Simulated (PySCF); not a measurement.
Gas-phase reaction: PH₂ + H ⇌ PH₃

Computed with PySCF and rigid-rotor harmonic-oscillator thermochemistry at 1 bar. † marks an energy on the PBE0/def2-TZVP geometry and frequencies; other levels use their own. MP2 freezes the core. 6-31G* has spherical d functions here. Open shells (unrestricted): PH₂ (multiplicity 2), H (multiplicity 2); the rest are closed-shell singlets. PH₂: computed as isolated molecules; such fragments, hydroxides, amides, oligomers or adducts are transient or little studied in the gas. MP2 isn't extrapolated to the basis-set limit.

ωB97X-V/def2-TZVP† gives ΔH°(298 K) = -345 kJ.

Q: What do HF/6-31G*, PBE/def2-TZVP†, MP2/def2-SVP† give?

A: HF/6-31G*: -238 kJ; PBE/def2-TZVP†: -333 kJ; MP2/def2-SVP†: -314 kJ. For scale, ΔH°(298 K) is -345 kJ at this level, -347 kJ at ωB97M-V/def2-TZVP†, and runs from -399 to -238 kJ over the 20 levels computed.
